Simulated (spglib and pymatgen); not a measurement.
**Li$_{2}$In$_{2}$GeSe$_{6}$ in Cc**

Space group Cc (No. 9); a = 12.9768 Å, b = 7.6188 Å, c = 12.8857 Å, α = γ = 90.00°, β = 109.72°

```json
[
 {"atom": "Li", "site": "4a", "symmetry": "1", "x": "0.2091", "y": "0.1950", "z": "0.6586"},
 {"atom": "Li", "site": "4a", "symmetry": "1", "x": "0.0023", "y": "0.3989", "z": "0.0035"},
 {"atom": "In", "site": "4a", "symmetry": "1", "x": "0.0206", "y": "0.0901", "z": "0.3117"},
 {"atom": "In", "site": "4a", "symmetry": "1", "x": "0.3441", "y": "0.4291", "z": "0.0076"},
 {"atom": "Ge", "site": "4a", "symmetry": "1", "x": "0.2744", "y": "0.2687", "z": "0.2527"},
 {"atom": "Se", "site": "4a", "symmetry": "1", "x": "0.0153", "y": "0.2445", "z": "0.4932"},
 {"atom": "Se", "site": "4a", "symmetry": "1", "x": "0.3964", "y": "0.7246", "z": "0.1214"},
 {"atom": "Se", "site": "4a", "symmetry": "1", "x": "0.4673", "y": "0.2518", "z": "0.3059"},
 {"atom": "Se", "site": "4a", "symmetry": "1", "x": "0.2026", "y": "0.5242", "z": "0.3052"},
 {"atom": "Se", "site": "4a", "symmetry": "1", "x": "0.2261", "y": "0.0147", "z": "0.3327"},
 {"atom": "Se", "site": "4a", "symmetry": "1", "x": "0.1980", "y": "0.2380", "z": "0.0589"}
]
```

Task: Generate every atomic position in the conventional cell.

Result: 44 atoms, in fractional coordinates:

```csv
atom,x,y,z
Li,0.2091,0.1950,0.6586
Li,0.2091,0.8050,0.1586
Li,0.7091,0.3050,0.1586
Li,0.7091,0.6950,0.6586
Li,0.0023,0.3989,0.0035
Li,0.0023,0.6011,0.5035
Li,0.5023,0.1011,0.5035
Li,0.5023,0.8989,0.0035
In,0.0206,0.0901,0.3117
In,0.0206,0.9099,0.8117
In,0.5206,0.4099,0.8117
In,0.5206,0.5901,0.3117
In,0.3441,0.4291,0.0076
In,0.3441,0.5709,0.5076
In,0.8441,0.0709,0.5076
In,0.8441,0.9291,0.0076
Ge,0.2744,0.2687,0.2527
Ge,0.2744,0.7313,0.7527
Ge,0.7744,0.2313,0.7527
Ge,0.7744,0.7687,0.2527
Se,0.0153,0.2445,0.4932
Se,0.0153,0.7555,0.9932
Se,0.5153,0.2555,0.9932
Se,0.5153,0.7445,0.4932
Se,0.3964,0.2754,0.6214
Se,0.3964,0.7246,0.1214
Se,0.8964,0.2246,0.1214
Se,0.8964,0.7754,0.6214
Se,0.4673,0.2518,0.3059
Se,0.4673,0.7482,0.8059
Se,0.9673,0.2482,0.8059
Se,0.9673,0.7518,0.3059
Se,0.2026,0.4758,0.8052
Se,0.2026,0.5242,0.3052
Se,0.7026,0.0242,0.3052
Se,0.7026,0.9758,0.8052
Se,0.2261,0.0147,0.3327
Se,0.2261,0.9853,0.8327
Se,0.7261,0.4853,0.8327
Se,0.7261,0.5147,0.3327
Se,0.1980,0.2380,0.0589
Se,0.1980,0.7620,0.5589
Se,0.6980,0.2620,0.5589
Se,0.6980,0.7380,0.0589
```

Structure: Materials Project mp-1191200, relaxed with DFT. Analysis: spglib and pymatgen, 0.01 Å.
